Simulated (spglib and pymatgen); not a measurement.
```cif
data_Gd4Zn8
_chemical_formula_sum 'Gd4 Zn8'
_space_group_name_H-M_alt 'Imma'
_space_group_IT_number 74
_space_group_name_Hall '-I 2b 2'
_cell_length_a 4.46546
_cell_length_b 7.12929
_cell_length_c 7.59129
_cell_angle_alpha 90.000
_cell_angle_beta 90.000
_cell_angle_gamma 90.000
loop_
_atom_site_label
_atom_site_type_symbol
_atom_site_symmetry_multiplicity
_atom_site_Wyckoff_symbol
_atom_site_fract_x
_atom_site_fract_y
_atom_site_fract_z
_atom_site_occupancy
Gd1 Gd 4 e 0.00000 0.25000 0.53249 1
Zn1 Zn 8 h 0.00000 0.04573 0.16543 1
```

Problem. How many optical modes are there at Γ, of which symmetry, and which show in IR and Raman spectra?

Solution. Point group mmm, 6 atoms in the primitive cell, 18 modes. Γ = 3Ag + B1g + 2B2g + 3B3g + Au + 3B1u + 3B2u + 2B3u. Acoustic: B1u + B2u + B3u. IR active: 2B1u + 2B2u + B3u. Raman active: 3Ag + B1g + 2B2g + 3B3g. Silent: Au. (Labels as in phonopy's character tables, standard setting.)

The structure is the DFT-relaxed one (GGA, GGA+U or r2SCAN) of Materials Project entry mp-1076988. By spglib and pymatgen, symprec 0.01 Å.
